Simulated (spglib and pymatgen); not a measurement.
Total pair distribution g(r) of the ideal crystal, all pairs weighted alike, broadened by a Gaussian of σ = 0.08 Å:

(r (Å), g(r)): (3.1, 0.00); (3.2, 0.04); (3.3, 1.01); (3.4, 5.42); (3.5, 6.93); (3.6, 2.38); (3.7, 0.51); (3.8, 0.28); (3.9, 0.56); (4.0, 1.66); (4.1, 2.75); (4.2, 1.05); (4.3, 0.17); (4.4, 0.75); (4.5, 1.43); (4.6, 0.59); (4.7, 0.35); (4.8, 1.38); (4.9, 1.66); (5.0, 0.53); (5.1, 0.04); (5.2, 0.00); (5.3, 0.00); (5.4, 0.00); (5.5, 0.14); (5.6, 0.98); (5.7, 1.56); (5.8, 0.96); (5.9, 1.03); (6.0, 0.75)

Question: Which structure gives this pair distribution?
A) SrHg3, P6₃/mmc (No. 194), a = b = 6.9537 Å, c = 5.2232 Å, α = β = 90.00°, γ = 120.00°
B) SrHg3, Pnma (No. 62), a = 6.7906 Å, b = 9.9312 Å, c = 6.8670 Å, α = β = γ = 90.00°
C) SrO, Fm-3m (No. 225), a = b = c = 5.1676 Å, α = β = γ = 90.00°
D) Sr3Hg2, P4/mbm (No. 127), a = b = 9.0121 Å, c = 4.4942 Å, α = β = γ = 90.00°

Answer: D, Sr3Hg2, P4/mbm (No. 127), a = b = 9.0121 Å, c = 4.4942 Å, α = β = γ = 90.00°

Other candidates: SrHg3, DFT-relaxed, Materials Project mp-1080552; SrHg3, DFT-relaxed, Materials Project mp-1189701; SrO, DFT-relaxed, Materials Project mp-2472.

Coordinates from mp-13427 of the Materials Project (computed, not measured). Worked out with spglib and pymatgen to 0.01 Å.
